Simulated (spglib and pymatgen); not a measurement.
**Na₂Hf₂O₅ structure problem**

```
CELL_PARAMETERS angstrom
      3.94986     0.00000     0.00000
      0.00000     3.94986     0.00000
      0.00000     0.00000     7.94835
ATOMIC_POSITIONS crystal
  Na 0.00000 0.00000 0.00000
  Na 0.00000 0.00000 0.50000
  Hf 0.50000 0.50000 0.25164
  Hf 0.50000 0.50000 0.74836
  O  0.50000 0.00000 0.19948
  O  0.50000 0.00000 0.80052
  O  0.00000 0.50000 0.19948
  O  0.00000 0.50000 0.80052
  O  0.50000 0.50000 0.50000
```

Compute the reciprocal basis b1, b2, b3 (a_i·b_j = 2π δ_ij).

rows in 1/Å:
```
1.5907  0.0000  0.0000
0.0000  1.5907  0.0000
0.0000  0.0000  0.7905
```

Zone volume 2.000 Å⁻³.

Reduce the Γ-centred 11×11×6 Monkhorst–Pack mesh by symmetry and time reversal: how many points are left?

84 of 726.

Structure: Materials Project mp-865500, relaxed with DFT. Analysis: spglib and pymatgen, 0.01 Å.
